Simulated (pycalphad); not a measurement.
An equivalent pycalphad script:

```python
from pycalphad import Database, equilibrium, calculate, variables as v
import numpy as np
db = Database('COST507.tdb')
comps = ['AL', 'TA', 'VA']
phases = ['AL3M_D022', 'AL3TA2_H', 'AL3TA2_L', 'BCC_A2', 'FCC_A1', 'LIQUID', 'SIGMA']
eq = equilibrium(db, comps, phases, {v.X('TA'): 0.1253, v.T: np.arange(1850, 499, -50), v.P: 101325, v.N: 1}, output=['HM', 'SM'])
```

Source of the numbers: pycalphad with the COST 507 light-alloy database (1999); pressure 1 atm. The data set is of 1999 and partly superseded. Amounts are mole fractions of atoms. Kinetics are ignored, which matters at the lower temperatures.

Results at three of the temperatures:

```
T = 1850.00 K, P = 101325 Pa, N = 1 mol of atoms
G = -123947 J/mol, H = 49708 J/mol, S = 93.87 J/(mol K)  (SER reference)
chemical potentials (J/mol): Al -116202, Ta -178013
phase             fraction      x(Al)      x(Ta)
LIQUID              1.0000     0.8747     0.1253
```

```
T = 1550.00 K, P = 101325 Pa, N = 1 mol of atoms
G = -98105 J/mol, H = 27534 J/mol, S = 81.06 J/(mol K)  (SER reference)
chemical potentials (J/mol): Al -87517, Ta -172014
phase             fraction      x(Al)      x(Ta)
LIQUID              0.5416     0.9803     0.0197
AL3M_D022           0.4584     0.7500     0.2500
```

```
T = 1300.00 K, P = 101325 Pa, N = 1 mol of atoms
G = -78613 J/mol, H = 18722 J/mol, S = 74.87 J/(mol K)  (SER reference)
chemical potentials (J/mol): Al -66104, Ta -165933
phase             fraction      x(Al)      x(Ta)
LIQUID              0.5059     0.9965     0.0035
AL3M_D022           0.4941     0.7500     0.2500
```

Changes of the phase set, refined by bisection:

```tsv
T (K)	phases above	phases below
1832.8	liquid	AL3M_D022 + liquid
934.0	AL3M_D022 + liquid	AL3M_D022 + fcc
```

Database names, with the compositions (at.%) that they take in these runs: AL3M_D022: Al 75 Ta 25.
